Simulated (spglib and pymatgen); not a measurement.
Space group I4/mmm (No. 139); a = b = 4.6738 Å, c = 21.6618 Å, α = β = γ = 90.00°

```json
[
 {"atom": "Ce", "site": "2b", "symmetry": "4/mmm", "x": "0.0000", "y": "0.0000", "z": "0.5000"},
 {"atom": "In", "site": "2a", "symmetry": "4/mmm", "x": "0.0000", "y": "0.0000", "z": "0.0000"},
 {"atom": "In", "site": "4d", "symmetry": "-4m2", "x": "0.0000", "y": "0.5000", "z": "0.2500"},
 {"atom": "In", "site": "8g", "symmetry": "2mm.", "x": "0.0000", "y": "0.5000", "z": "0.1058"},
 {"atom": "Pt", "site": "4e", "symmetry": "4mm", "x": "0.0000", "y": "0.0000", "z": "0.3254"}
]
```

Which reflections appear in the electron diffraction pattern down [011]?

one of each Friedel pair, out to 0.78 1/Å (kinematic intensities, thin crystal, no double diffraction; above 0.5 % of the strongest):

```csv
hkl,g (1/Å),d (Å),I (%)
0 1 -1,0.219,4.569,4.1
200,0.428,2.337,100
2 1 -1,0.481,2.081,1.4
2 -1 1,0.481,2.081,1.4
0 3 -3,0.657,1.523,2.3
2 3 -3,0.784,1.276,1.7
2 -3 3,0.784,1.276,1.7
```

Structure: Materials Project mp-1078439, relaxed with DFT. By spglib and pymatgen, symprec 0.01 Å.
